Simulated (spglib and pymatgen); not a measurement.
## Eu2GeSe4 in P2₁

```cif
data_Eu4Ge2Se8
_chemical_formula_sum 'Eu4 Ge2 Se8'
_space_group_name_H-M_alt 'P21'
_space_group_IT_number 4
_space_group_name_Hall 'P 2yb'
_cell_length_a 6.97737
_cell_length_b 7.13106
_cell_length_c 8.34932
_cell_angle_alpha 90.000
_cell_angle_beta 107.787
_cell_angle_gamma 90.000
loop_
_space_group_symop_operation_xyz
  'x, y, z'
  '-x, y+1/2, -z'
loop_
_atom_site_label
_atom_site_type_symbol
_atom_site_symmetry_multiplicity
_atom_site_Wyckoff_symbol
_atom_site_fract_x
_atom_site_fract_y
_atom_site_fract_z
_atom_site_occupancy
Eu1 Eu 2 a 0.77391 0.27763 0.44433 1
Eu2 Eu 2 a 0.25120 0.79442 0.06298 1
Ge1 Ge 2 a 0.23344 0.25183 0.30549 1
Se1 Se 2 a 0.01920 0.52351 0.25021 1
Se2 Se 2 a 0.42813 0.21684 0.11435 1
Se3 Se 2 a 0.42015 0.20222 0.59488 1
Se4 Se 2 a 0.98329 0.01045 0.23797 1
```

Q: Do the factor-group analysis of the Γ-point phonons.

A: Point group 2, 14 atoms in the primitive cell, 42 modes. Γ = 21A + 21B. Acoustic: A + 2B. IR active: 20A + 19B. Raman active: 20A + 19B. Silent: none. (Labels as in phonopy's character tables, standard setting.)

Q: Which tensor components does the point group allow?

A: 
- Point group = 2
- Centre of inversion = no
- Chiral (Sohncke) group = yes
- Spontaneous polarisation = allowed, components y
- Dielectric tensor = 4 independent; non-zero ε11, ε22, ε33, ε13
- Piezoelectric tensor = 8 independent; non-zero d14, d16, d21, d22, d23, d25, d34, d36
- Elastic tensor = 13 independent; non-zero C11, C12, C13, C15, C22, C23, C25, C33, C35, C44, C46, C55, C66

(Cartesian frame: b along y, a along x; Voigt indices.)

Structure: Materials Project mp-629088, relaxed with DFT. Analysis: spglib and pymatgen, 0.01 Å.
